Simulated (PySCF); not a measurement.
Gas-phase reaction: 4 CH3SiH + C2H6 → i-Si4H10 + 2 C3H6 (propylene)

Computed with PySCF and rigid-rotor harmonic-oscillator thermochemistry at 1 bar. † marks an energy on the PBE0/def2-TZVP geometry and frequencies; other levels use their own. MP2 freezes the core. 6-31G* has spherical d functions here. All species are closed-shell singlets. B3LYP is the form with VWN-RPA correlation. CH3SiH: computed as isolated molecules; such fragments, hydroxides, amides, oligomers or adducts are transient or little studied in the gas. MP2 isn't extrapolated to the basis-set limit; its ΔH°(298 K) is -594.0 kJ in def2-SVP and -590.8 kJ in def2-TZVPP. The harmonic model lacks anharmonicity and excited electronic states, which grow with temperature; levels with a mode under 35 cm⁻¹ are left out. Internal rotation in CH3SiH, C2H6, i-Si4H10, C3H6 (propylene) is treated as a harmonic vibration of one conformer, which makes the entropy rough.

ΔH° and ΔS° at 298 K: B3LYP/6-31G* -534 kJ, -326 J/K; M06-2X/def2-TZVP† -533 kJ, -334 J/K; MP2/def2-SVP† -594 kJ, -334 J/K; PBE0/def2-TZVP -590 kJ, -334 J/K.

With the heat capacities included, give log10 K (1 bar) at 500, 1000, 1200, 1800, 2000 K from B3LYP/6-31G*, M06-2X/def2-TZVP†, MP2/def2-SVP†, PBE0/def2-TZVP.


```tsv
T (K)	B3LYP/6-31G*	M06-2X/def2-TZVP†	MP2/def2-SVP†	PBE0/def2-TZVP
500	38.8	38.2	44.6	44.2
1000	11.4	10.9	14.1	13.8
1200	7.0	6.4	9.1	8.9
1800	-0.2	-0.8	1.0	0.9
2000	-1.6	-2.1	-0.5	-0.7
```
